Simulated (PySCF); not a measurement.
Highest harmonic wavenumber (cm⁻¹) of eight silicon and germanium compounds: PBE-D3(BJ) beside PBE0-D3(BJ), computed with PySCF for isolated molecules in the bases named; differences from unrounded values. The eight are the first of their class met in an unordered collection, after screening for sound electronic states; none was chosen by its value. Each level has its own optimised geometry.

```csv
molecule,basis,PBE0-D3(BJ),PBE-D3(BJ),difference
"CH7NOSi2, SMILES [SiH2]1O[SiH2]NC1",def2-SVP,3651,3525,-126
"ClF2H3Si2, SMILES F[SiH](F)[SiH2]Cl",def2-SVP,2284,2197,-87
"CH₈F₂Si₃, SMILES FC[SiH2][Si@@H](F)[SiH3]",def2-SVP,3138,3036,-102
"ClF2H3SSi2, SMILES F[SiH](F)S[SiH2]Cl",def2-SVP,2342,2255,-87
"C3H4ClNSi, SMILES Cl[Si@@H]1C=CN=C1",def2-SVP,3261,?,?
"C₃H₈Ge, SMILES C=[CH][GeH2][CH3]",def2-SVP,3232,3136,-95
"C3H6O2Si, SMILES O1[SiH2]C(=O)[C@H]1C",def2-SVP,3174,?,?
"CH₈ClNSi₃, SMILES C1[Si@]([SiH2][SiH2]1)(Cl)N",def2-SVP,3695,?,?
```

What belongs in the gaps? (An estimate is asked for; the answer gives what the named calculation found.)


- C3H6O2Si, SMILES O1[SiH2]C(=O)[C@H]1C, PBE-D3(BJ): 3082
- C3H6O2Si, SMILES O1[SiH2]C(=O)[C@H]1C, difference: -92
- C3H4ClNSi, SMILES Cl[Si@@H]1C=CN=C1, PBE-D3(BJ): 3169
- C3H4ClNSi, SMILES Cl[Si@@H]1C=CN=C1, difference: -92
- CH₈ClNSi₃, SMILES C1[Si@]([SiH2][SiH2]1)(Cl)N, PBE-D3(BJ): 3565
- CH₈ClNSi₃, SMILES C1[Si@]([SiH2][SiH2]1)(Cl)N, difference: -130

PBE-D3(BJ) lies below PBE0-D3(BJ) in 8 and above it in 0 of the eight; the mean signed difference is -101 and the largest -130 cm⁻¹.
